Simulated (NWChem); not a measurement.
System meant: C₄H₅NO; SMILES o1ccc(c1)N

The following NWChem deck was run.

```
start job
memory heap 200 mb stack 900 mb global 1100 mb
geometry units angstroms noautoz
  N     -0.019743     2.095982     0.075102
  C     -0.017771     0.709017     0.004505
  C      1.148189    -0.128873     0.013482
  C      0.688281    -1.411974     0.007245
  O     -0.649892    -1.439608    -0.001600
  C     -1.084346    -0.151726    -0.008949
  H      0.756649     2.528728    -0.411638
  H     -0.893735     2.524133    -0.206712
  H      2.187664     0.192342     0.036230
  H      1.193400    -2.375060     0.008988
  H     -2.160132    -0.001384    -0.006185
end
basis spherical
  * library def2-svp
end
dft
  xc b3lyp
  iterations 4
  mulliken
end
task dft energy
```

End of the output:

```
    Atom       Charge   Shell Charges
 -----------   ------   -------------------------------------------------------
    1 N    7     7.05   1.97  0.70  0.41  2.28  1.66  0.05
    2 C    6     6.04   1.96  0.60  0.27  1.95  1.11  0.15
    3 C    6     6.11   1.97  0.60  0.30  1.95  1.20  0.09
    4 C    6     5.97   1.96  0.60  0.30  1.88  1.07  0.15
    5 O    8     7.99   1.97  0.90  0.55  2.72  1.80  0.04
    6 C    6     6.04   1.96  0.60  0.30  1.92  1.12  0.14
    7 H    1     0.93   0.60  0.21  0.12
    8 H    1     0.93   0.60  0.21  0.12
    9 H    1     0.97   0.62  0.28  0.07
   10 H    1     0.98   0.64  0.27  0.07
   11 H    1     0.99   0.63  0.28  0.07

 center of mass
 --------------
 x =  -0.02394204 y =  -0.06408653 z =   0.01357664

 moments of inertia (a.u.)
 ------------------
         513.865853560274          -0.000000000000           0.000000000000
          -0.000000000000         196.432386738564          -0.000000000000
           0.000000000000          -0.000000000000         708.234619532787

     Multipole analysis of the density
     ---------------------------------

     L   x y z        total         alpha         beta         nuclear
     -   - - -        -----         -----         ----         -------
     0   0 0 0     -0.000000    -22.000000    -22.000000     44.000000

     1   1 0 0      0.140404      0.070202      0.070202      0.000000
     1   0 1 0      0.553016      0.276508      0.276508     -0.000000
     1   0 0 1     -0.424117     -0.212058     -0.212058      0.000000

     2   2 0 0    -22.767159    -71.087568    -71.087568    119.407978
     2   1 1 0     -1.738892      1.551936      1.551936     -4.842764
     2   1 0 1     -0.185356     -0.009497     -0.009497     -0.166363
     2   0 2 0    -22.459604   -155.833740   -155.833740    289.207876
     2   0 1 1     -2.346732      0.292647      0.292647     -2.932025
     2   0 0 2    -28.133067    -14.530406    -14.530406      0.927745

 ------------------------------------------------------------------------
 dft energy failed                                                                                  0
 ------------------------------------------------------------------------
 ------------------------------------------------------------------------
  current input line :
    24: task dft energy
 ------------------------------------------------------------------------
 ------------------------------------------------------------------------
 This type of error is most commonly associated with calculations not reaching convergence criteria
 ------------------------------------------------------------------------
 For more information see the NWChem manual at https://nwchemgit.github.io

0:dft energy failed:Received an Error in Communication
```

Task: Can this run be used? If not, why, and what is the fix?

Result: Convergence was not reached. Cause: the SCF was allowed too few iterations. This input runs:
```
start job
memory heap 200 mb stack 900 mb global 1100 mb
geometry units angstroms noautoz
  N     -0.019743     2.095982     0.075102
  C     -0.017771     0.709017     0.004505
  C      1.148189    -0.128873     0.013482
  C      0.688281    -1.411974     0.007245
  O     -0.649892    -1.439608    -0.001600
  C     -1.084346    -0.151726    -0.008949
  H      0.756649     2.528728    -0.411638
  H     -0.893735     2.524133    -0.206712
  H      2.187664     0.192342     0.036230
  H      1.193400    -2.375060     0.008988
  H     -2.160132    -0.001384    -0.006185
end
basis spherical
  * library def2-svp
end
dft
  xc b3lyp
  iterations 150
  mulliken
end
task dft energy
```
It converges to -285.16654 Ha (B3LYP/def2-SVP).
